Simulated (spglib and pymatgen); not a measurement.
Space group R-3m, hexagonal axes (No. 166); a = 3.654 Å, b = 3.654 Å, c = 17.981 Å, α = 90.00°, β = 90.00°, γ = 120.00°

```tsv
atom	site	symmetry	x	y	z
La	3b	-3m	0.0000	0.0000	0.5000
Ce	3a	-3m	0.0000	0.0000	0.0000
N	6c	3m	0.0000	0.0000	0.2559
```

All N atoms are moved by 0.15 Å along [100], the rest is kept.

Which space group has the crystal after this change?

Monoclinic, point group 2 (order 2, from 12), Pearson symbol mS8. (No energy is implied.) Sites in one of the equivalent settings:

Space group C2 (No. 5); a = 6.328 Å, b = 3.654 Å, c = 6.354 Å, α = γ = 90.00°, β = 109.39°

```json
[
 {"atom": "La", "site": "2b", "symmetry": "2", "x": "0.0000", "y": "0.5000", "z": "0.5000"},
 {"atom": "Ce", "site": "2a", "symmetry": "2", "x": "0.0000", "y": "0.0000", "z": "0.0000"},
 {"atom": "N", "site": "4c", "symmetry": "1", "x": "0.2441", "y": "0.4589", "z": "0.2323"}
]
```

Structure: Materials Project mp-1222918, relaxed with DFT. Worked out with spglib and pymatgen to 0.01 Å.
